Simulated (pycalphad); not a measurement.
# Effect of Al content in Zn-Al

Computed with pycalphad from the COST 507 light-alloy database (1999), at 1 atm. The database dates from 1999; later assessments differ in places, in temperatures and in the compounds included. Amounts are mole fractions of atoms. Diffusion is slow at the low end, where real alloys seldom reach equilibrium.

```
alloy               liquidus (°C)  first solid  solidus (°C)                phases at 97 °C
------------------  -------------  -----------  ------------  -----------------------------
Zn-0.1738Al (wt.%)            418     hcp (Zn)           415  hcp (Zn) 1.00, fcc under 0.01
Zn-0.3484Al (wt.%)            416     hcp (Zn)           410        hcp (Zn) 0.99, fcc 0.01
Zn-0.5239Al (wt.%)            415     hcp (Zn)           404        hcp (Zn) 0.99, fcc 0.01
Zn-0.7002Al (wt.%)            413     hcp (Zn)           399        hcp (Zn) 0.98, fcc 0.02
Zn-1.415Al (wt.%)             407     hcp (Zn)           381        hcp (Zn) 0.97, fcc 0.03
Zn-2.887Al (wt.%)             396     hcp (Zn)           381        hcp (Zn) 0.93, fcc 0.07
```
